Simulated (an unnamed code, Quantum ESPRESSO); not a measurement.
# C4 chain between two Al chains: ballistic transmission, part 3 of 4

Wanted: the transmission near the Fermi level and the conductance of this junction: C4 chain between two Al chains.

Quantum ESPRESSO 7.5; plane-wave DFT, LDA, GBRV ultrasoft pseudopotentials; cross-check by the unnamed code with PAW datasets.

So far. Step 2 (Ground state): The run needed 27 iterations to bring the estimated error under 1e-07 Ry; the largest force on any atom, held or free, is 2.42 eV/Å. Step 3 (Transmission with pwcond.x): At no point does T exceed the number of channels.

### Step 4. Transmission with pwcond.x, with ewind = 2.0 and epsproj = 0.001

Level of this step: transmission by pwcond, lead and junction from one cell; plane-wave DFT, LDA, GBRV ultrasoft pseudopotentials (Quantum ESPRESSO).

A sensitivity test on the input.

Input file cond.w.in:

```
&inputcond
  outdir = './out'
  prefixt = 'scf'
  tran_file = 'cond.w.dat'
  bdl = 0.6400000000
  bds = 4.4947733333
  ikind = 1
  ewind = 2.0
  epsproj = 0.001
  nz1 = 7
  energy0 = 2.0
  denergy = -0.1
/
1
  0.00000000 0.00000000 1.00000000
41
```

Command:

```bash
> OMP_NUM_THREADS=1 mpirun -n 2 pwcond.x -in cond.w.in > cond.w.out
```

Log:

```text
[banner, memory and clock lines left out]
Program PWCOND v.7.5 starts
[citation notice left out]

[...]
./out/scf.save/

[...]
negative rho (up, down):  2.270E-04 0.000E+00
     Reading collected, re-writing distributed wavefunctions

===== INPUT FILE containing all the regions =====

     GEOMETRY:

     lattice parameter (alat)  =      14.1729  a.u.
     the volume                =   12796.4112 (a.u.)^3
     the cross section         =     200.8724 (a.u.)^2
     l of the unit cell        =       4.4948 (alat)
     number of atoms/cell      =           16
     number of atomic types    =            2

     crystal axes: (cart. coord. in units of alat)
               a(1) = (  1.0000  0.0000  0.0000 )
               a(2) = (  0.0000  1.0000  0.0000 )
               a(3) = (  0.0000  0.0000  4.4948 )

   Cartesian axes

     site n.     atom                  positions (alat units)
          1        Al     tau(  1)=(  0.5000  0.5000  4.4948  )
          2        Al     tau(  2)=(  0.5000  0.5000  0.3200  )
          3        Al     tau(  3)=(  0.5000  0.5000  0.6400  )
          4        Al     tau(  4)=(  0.5000  0.5000  0.9600  )
          5        Al     tau(  5)=(  0.5000  0.5000  1.2800  )
          6        Al     tau(  6)=(  0.5000  0.5000  1.6000  )
          7        C      tau(  7)=(  0.5000  0.5000  1.8341  )
          8        C      tau(  8)=(  0.5000  0.5000  1.9981  )
          9        C      tau(  9)=(  0.5000  0.5000  2.1767  )
         10        C      tau( 10)=(  0.5000  0.5000  2.3407  )
         11        Al     tau( 11)=(  0.5000  0.5000  2.5748  )
         12        Al     tau( 12)=(  0.5000  0.5000  2.8948  )
         13        Al     tau( 13)=(  0.5000  0.5000  3.2148  )
         14        Al     tau( 14)=(  0.5000  0.5000  3.5348  )
         15        Al     tau( 15)=(  0.5000  0.5000  3.8548  )
         16        Al     tau( 16)=(  0.5000  0.5000  4.1748  )

     nr1s                      =           54
     nr2s                      =           54
     nr3s                      =          240
     nr1sx                     =           54
     nr2sx                     =           54
     nr3sx                     =          240
     nr1                       =           60
     nr2                       =           60
     nr3                       =          270
     nr1x                      =           60
     nr2x                      =           60
     nr3x                      =          270

 _______________________________
  Radii of nonlocal spheres:

     type       ibeta     ang. mom.          radius (alat units)
       Al         1         0                    0.1354
       Al         2         1                    0.1354
       Al         3         2                    0.1354
       C          1         0                    0.0930
       C          2         0                    0.0930
       C          3         1                    0.0930
       C          4         1                    0.0930
----- General information -----

--- T calc. with identical leads (ikind=1) ---

     nrx                       =           54
     nry                       =           54
     nz1                       =            7

     energy0               =         2.0E+00
     denergy               =        -1.0E-01
     nenergy               =         41
     ecut2d                =         3.4E+01
     ewind                 =         2.0E+00
     epsproj               =         1.0E-03

     number of k_|| points=    1
                       cryst. coord.
        k(    1) = (   0.0000000   0.0000000), wk =   1.0000000
----- Information about left/right lead -----

     nocros                   =            9
     noins                    =            9
     norb                     =           27
     norbf                    =          131
     nrz                      =           34

      iorb      type   ibeta   ang. mom.   m       position (alat)
        1        1       1        0        1   taunew(   1)=(  0.5000  0.5000  0.0000)
        2        1       2        1        1   taunew(   2)=(  0.5000  0.5000  0.0000)
[...]
27        1       3        2        5   taunew(  27)=(  0.5000  0.5000  0.6400)
    k slab    z(k)  z(k+1)     crossing(iorb=1,norb)
    1   0.0000 0.0188 0.0188   111111111000000000000000000
    2   0.0188 0.0376 0.0188   111111111000000000000000000
[...]
34   0.6212 0.6400 0.0188   000000000000000000111111111
----- Information about scattering region -----

     noins                    =          113
     norb                     =          131
     norbf                    =          131
     nrz                      =          206

      iorb      type   ibeta   ang. mom.   m       position (alat)
        1        1       1        0        1   taunew(   1)=(  0.5000  0.5000 -0.0000)
        2        1       2        1        1   taunew(   2)=(  0.5000  0.5000 -0.0000)
[...]
131        1       3        2        5   taunew( 131)=(  0.5000  0.5000  3.8548)
 ngper, shell number =          545          70
 ngper, n2d =          545          58
---  E-Ef =    2.0000000  k =    0.0000000   0.0000000
---  ie =          1  ik =          1
 Nchannels of the left tip =            3
 Right moving states:
   k1(2pi/a)   k2(2pi/a)   E-Ef (eV)
   0.1602137   0.0000059   2.0000000
  -0.3727435   0.0000018   2.0000000
  -0.3727435   0.0000018   2.0000000
 Left moving states:
   k1(2pi/a)   k2(2pi/a)   E-Ef (eV)
  -0.1602137   0.0000059   2.0000000
   0.3727435   0.0000018   2.0000000
   0.3727435   0.0000018   2.0000000

 to transmit
 Band j to band i transmissions and reflections:
    j         i     |T_ij|^2    |R_ij|^2

    1 -->     1     0.00018     0.99982
    1 -->     2     0.00000     0.00000
    1 -->     3     0.00000     0.00000
   Total T_j, R_j =    0.00018  0.99982

    2 -->     1     0.00000     0.00000
    2 -->     2     0.89736     0.00153
    2 -->     3     0.00000     0.10111
   Total T_j, R_j =    0.89736  0.10264

    3 -->     1     0.00000     0.00000
    3 -->     2     0.00000     0.10111
    3 -->     3     0.89736     0.00153
   Total T_j, R_j =    0.89736  0.10264

E-Ef(ev), T(x2 spins) =    2.0000000   3.5897973
---  E-Ef =    1.9000000  k =    0.0000000   0.0000000
---  ie =          2  ik =          1
 Nchannels of the left tip =            3
 Right moving states:
   k1(2pi/a)   k2(2pi/a)   E-Ef (eV)
   0.1512932   0.0000059   1.9000000
  -0.3860279   0.0000018   1.9000000
  -0.3860279   0.0000018   1.9000000
 Left moving states:
   k1(2pi/a)   k2(2pi/a)   E-Ef (eV)
  -0.1512932   0.0000059   1.9000000
   0.3860279   0.0000018   1.9000000
   0.3860279   0.0000018   1.9000000

 to transmit
 Band j to band i transmissions and reflections:
    j         i     |T_ij|^2    |R_ij|^2

    1 -->     1     0.00026     0.99974
    1 -->     2     0.00000     0.00000
    1 -->     3     0.00000     0.00000
   Total T_j, R_j =    0.00026  0.99974

    2 -->     1     0.00000     0.00000
    2 -->     2     0.90693     0.00125
    2 -->     3     0.00000     0.09182
   Total T_j, R_j =    0.90693  0.09307

    3 -->     1     0.00000     0.00000
    3 -->     2     0.00000     0.09182
    3 -->     3     0.90693     0.00125
   Total T_j, R_j =    0.90693  0.09307

E-Ef(ev), T(x2 spins) =    1.9000000   3.6282443
---  E-Ef =    1.8000000  k =    0.0000000   0.0000000
---  ie =          3  ik =          1
 Nchannels of the left tip =            3
 Right moving states:
   k1(2pi/a)   k2(2pi/a)   E-Ef (eV)
   0.1422170   0.0000059   1.8000000
  -0.3996004   0.0000019   1.8000000
  -0.3996004   0.0000019   1.8000000
 Left moving states:
   k1(2pi/a)   k2(2pi/a)   E-Ef (eV)
  -0.1422170   0.0000059   1.8000000
   0.3996004   0.0000019   1.8000000
   0.3996004   0.0000019   1.8000000

 to transmit
 Band j to band i transmissions and reflections:
    j         i     |T_ij|^2    |R_ij|^2

    1 -->     1     0.00034     0.99966
    1 -->     2     0.00000     0.00000
    1 -->     3     0.00000     0.00000
   Total T_j, R_j =    0.00034  0.99966

    2 -->     1     0.00000     0.00000
    2 -->     2     0.91788     0.00097
    2 -->     3     0.00000     0.08115
   Total T_j, R_j =    0.91788  0.08212

    3 -->     1     0.00000     0.00000
    3 -->     2     0.00000     0.08115
    3 -->     3     0.91788     0.00097
   Total T_j, R_j =    0.91788  0.08212

E-Ef(ev), T(x2 spins) =    1.8000000   3.6721806
[... further energies and points left out ...]
---  E-Ef =   -1.8000000  k =    0.0000000   0.0000000
---  ie =         39  ik =          1
 Nchannels of the left tip =            1
 Right moving states:
   k1(2pi/a)   k2(2pi/a)   E-Ef (eV)
  -0.1070674   0.0000062  -1.8000000
 Left moving states:
   k1(2pi/a)   k2(2pi/a)   E-Ef (eV)
   0.1070674   0.0000062  -1.8000000

 to transmit
 Band j to band i transmissions and reflections:
    j         i     |T_ij|^2    |R_ij|^2

    1 -->     1     0.00013     0.99987
   Total T_j, R_j =    0.00013  0.99987

E-Ef(ev), T(x2 spins) =   -1.8000000   0.0002583
---  E-Ef =   -1.9000000  k =    0.0000000   0.0000000
---  ie =         40  ik =          1
 Nchannels of the left tip =            1
 Right moving states:
   k1(2pi/a)   k2(2pi/a)   E-Ef (eV)
  -0.1193831   0.0000062  -1.9000000
 Left moving states:
   k1(2pi/a)   k2(2pi/a)   E-Ef (eV)
   0.1193831   0.0000062  -1.9000000

 to transmit
 Band j to band i transmissions and reflections:
    j         i     |T_ij|^2    |R_ij|^2

    1 -->     1     0.00015     0.99985
   Total T_j, R_j =    0.00015  0.99985

E-Ef(ev), T(x2 spins) =   -1.9000000   0.0002991
---  E-Ef =   -2.0000000  k =    0.0000000   0.0000000
---  ie =         41  ik =          1
 Nchannels of the left tip =            1
 Right moving states:
   k1(2pi/a)   k2(2pi/a)   E-Ef (eV)
  -0.1313766   0.0000062  -2.0000000
 Left moving states:
   k1(2pi/a)   k2(2pi/a)   E-Ef (eV)
   0.1313766   0.0000062  -2.0000000

 to transmit
 Band j to band i transmissions and reflections:
    j         i     |T_ij|^2    |R_ij|^2

    1 -->     1     0.00017     0.99983
   Total T_j, R_j =    0.00017  0.99983

E-Ef(ev), T(x2 spins) =   -2.0000000   0.0003406
   T_tot     2.00000      0.35898E+01
   T_tot     1.90000      0.36282E+01
   T_tot     1.80000      0.36722E+01
   T_tot     1.70000      0.37236E+01
   T_tot     1.60000      0.37837E+01
   T_tot     1.50000      0.38512E+01
   T_tot     1.40000      0.39199E+01
   T_tot     1.30000      0.39774E+01
   T_tot     1.20000      0.39954E+01
   T_tot     1.10000      0.39183E+01
   T_tot     1.00000      0.39886E+01
   T_tot     0.90000      0.39329E+01
   T_tot     0.80000      0.38594E+01
   T_tot     0.70000      0.37738E+01
   T_tot     0.60000      0.36650E+01
   T_tot     0.50000      0.35276E+01
   T_tot     0.40000      0.33848E+01
   T_tot     0.30000      0.32910E+01
   T_tot     0.20000      0.32992E+01
   T_tot     0.10000      0.34055E+01
   T_tot    -0.00000      0.34769E+01
   T_tot    -0.10000      0.32528E+01
   T_tot    -0.20000      0.26192E+01
   T_tot    -0.30000      0.17353E+01
   T_tot    -0.40000      0.00000E+00
   T_tot    -0.50000      0.00000E+00
   T_tot    -0.60000      0.00000E+00
   T_tot    -0.70000      0.00000E+00
   T_tot    -0.80000      0.00000E+00
   T_tot    -0.90000      0.00000E+00
   T_tot    -1.00000      0.00000E+00
   T_tot    -1.10000      0.00000E+00
   T_tot    -1.20000      0.00000E+00
   T_tot    -1.30000      0.22842E-04
   T_tot    -1.40000      0.80548E-04
   T_tot    -1.50000      0.13038E-03
   T_tot    -1.60000      0.17528E-03
   T_tot    -1.70000      0.21739E-03
   T_tot    -1.80000      0.25830E-03
   T_tot    -1.90000      0.29911E-03
   T_tot    -2.00000      0.34057E-03

[...]
```

The changed values were drawn from a wide range, not chosen for quality; the comparison shows what they did here together.

Beside the run it was changed from:

```tsv
quantity	this run	unchanged run	difference
transmission at the Fermi level, one spin	1.738	1.742	-0.0037
lead channels at the Fermi level, one spin	2	2	0
```

Over all energies T moves by up to 0.0089, at -0.3 eV.

The physical values in this table move by up to 0.22 %.

### Step 5. Transmission with pwcond.x, with ikind = 2

Another try, with an input changed as a hurried user might.

Input file cond.bad.in:

```
&inputcond
  outdir = './out'
  prefixt = 'scf'
  tran_file = 'cond.bad.dat'
  bdl = 0.6400000000
  bds = 4.4947733333
  ikind = 2
  ewind = 4.0
  epsproj = 1e-05
  nz1 = 7
  energy0 = 2.0
  denergy = -0.1
/
1
  0.00000000 0.00000000 1.00000000
41
```

Command:

```bash
> OMP_NUM_THREADS=1 mpirun -n 2 pwcond.x -in cond.bad.in > cond.bad.out
```

Log:

```text
[banner, memory and clock lines left out]
Program PWCOND v.7.5 starts

          URL

     ./out/scf.save/

     IMPORTANT: XC functional enforced from input :
     Exchange-correlation= PZ
                           (   1   1   0   0   0   0   0)
     Any further DFT definition will be discarded
     Please, verify this is what you really want

     negative rho (up, down):  2.270E-04 0.000E+00
     Reading collected, re-writing distributed wavefunctions

===== INPUT FILE containing all the regions =====

     GEOMETRY:

     lattice parameter (alat)  =      14.1729  a.u.
     the volume                =   12796.4112 (a.u.)^3
     the cross section         =     200.8724 (a.u.)^2
     l of the unit cell        =       4.4948 (alat)
     number of atoms/cell      =           16
     number of atomic types    =            2

     crystal axes: (cart. coord. in units of alat)
               a(1) = (  1.0000  0.0000  0.0000 )
               a(2) = (  0.0000  1.0000  0.0000 )
               a(3) = (  0.0000  0.0000  4.4948 )

   Cartesian axes

     site n.     atom                  positions (alat units)
          1        Al     tau(  1)=(  0.5000  0.5000  4.4948  )
          2        Al     tau(  2)=(  0.5000  0.5000  0.3200  )
          3        Al     tau(  3)=(  0.5000  0.5000  0.6400  )
          4        Al     tau(  4)=(  0.5000  0.5000  0.9600  )
          5        Al     tau(  5)=(  0.5000  0.5000  1.2800  )
          6        Al     tau(  6)=(  0.5000  0.5000  1.6000  )
          7        C      tau(  7)=(  0.5000  0.5000  1.8341  )
          8        C      tau(  8)=(  0.5000  0.5000  1.9981  )
          9        C      tau(  9)=(  0.5000  0.5000  2.1767  )
         10        C      tau( 10)=(  0.5000  0.5000  2.3407  )
         11        Al     tau( 11)=(  0.5000  0.5000  2.5748  )
         12        Al     tau( 12)=(  0.5000  0.5000  2.8948  )
         13        Al     tau( 13)=(  0.5000  0.5000  3.2148  )
         14        Al     tau( 14)=(  0.5000  0.5000  3.5348  )
         15        Al     tau( 15)=(  0.5000  0.5000  3.8548  )
         16        Al     tau( 16)=(  0.5000  0.5000  4.1748  )

     nr1s                      =           54
     nr2s                      =           54
     nr3s                      =          240
     nr1sx                     =           54
     nr2sx                     =           54
     nr3sx                     =          240
     nr1                       =           60
     nr2                       =           60
     nr3                       =          270
     nr1x                      =           60
     nr2x                      =           60
     nr3x                      =          270

 _______________________________
  Radii of nonlocal spheres:

     type       ibeta     ang. mom.          radius (alat units)
       Al         1         0                    0.1354
       Al         2         1                    0.1354
       Al         3         2                    0.1354
       C          1         0                    0.0930
       C          2         0                    0.0930
       C          3         1                    0.0930
       C          4         1                    0.0930
[MPI's abort notice left out]

 %%%%%%%%%%%%%%%%%%%%%%%%%%%%%%%%%%%%%%%%%%%%%%%%%%%%%%%%%%%%%%%%%%%%%%%%%%%%%%
     Error in routine init_orbitals (1):
     Too big atomic spheres
 %%%%%%%%%%%%%%%%%%%%%%%%%%%%%%%%%%%%%%%%%%%%%%%%%%%%%%%%%%%%%%%%%%%%%%%%%%%%%%

     stopping ...
[the rest left out]
```

The run ended with an error.

The program's message: “Error in routine init_orbitals (1): Too big atomic spheres”

The change that led to it: inputcond.ikind = 2.

The message: “init_orbitals (1): Too big atomic spheres”. ikind = 2 asks for a second, right-hand lead, for which no boundary (bdr) or run was given; ikind = 1 fits one lead on both sides.

(Part 3 of 4 ends here.)

[Logs are printed without paths, hosts, clocks, repeated set-up lines and the standing remarks that a program may print on its own settings, such as how far it seeks lower states.]

[Hosts, paths, dates, database ids (printed as entryN), source tags and the programs' standing remarks are cut or masked in the printed files.]

[Maps of the electrostatic potential energy from the unnamed code leave out the sawtooth potential of an applied field or a dipole correction, so their vacuum need not be flat; planar profiles and work functions include it.]
